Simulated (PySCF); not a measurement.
Computed IR spectrum (relative IR intensity) of a molecule C2H5FO2Si. Geometry optimised at PBE0-D3(BJ)/def2-SVP. The values are those of a single conformer. Computed with PBE0-D3(BJ)/def2-SVP (PySCF 2.14.0). Frequencies are harmonic and unscaled.

Lines under 2 % of the strongest are left out, and lines within 2 cm⁻¹ are merged.

ν (cm⁻¹): 413 (w), 592 (w), 633 (m), 654 (w), 896 (vs), 934 (w), 937 (w), 981 (w), 1083 (m), 1112 (s), 1155 (s), 1180 (m), 1239 (s), 1402 (w), 2252 (w), 2265 (m), 2269 (m), 3042 (m), 3110 (w) (against the strongest line: vs over 80 %, s over 45 %, m over 15 %, w over 4 %, vw less)

Question: Identify the compound among the candidates.
(A) FC1([SiH3])OCO1
(B) O=CO[SiH2]CF
(C) O[Si]1(F)COC1
(D) O=CCO[SiH2]F

Answer: A, FC1([SiH3])OCO1
